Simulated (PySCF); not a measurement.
Computed with PySCF 2.14.0 with PBE-D3(BJ)/def2-TZVP // PBE-D3(BJ)/def2-SVP. Gas-phase values, no solvent. One relaxed conformer stands for a flexible species; it need not be the lowest. 

Reference species: [Zr(OH)2(H)2] (neutral, multiplicity 1).

| Item | Result |
|---|---|
| coordination number | 4 |
| LUMO | -2.29 eV |

Changed species: [Zr(OH)4] (0 of 4 OH replaced by H; the reference has 2 of 4 OH replaced by H).

Task: Predict the effect on the coordination number and LUMO.

Result: the coordination number stays essentially unchanged; the LUMO rises by 1.65 eV, to -0.64 eV.
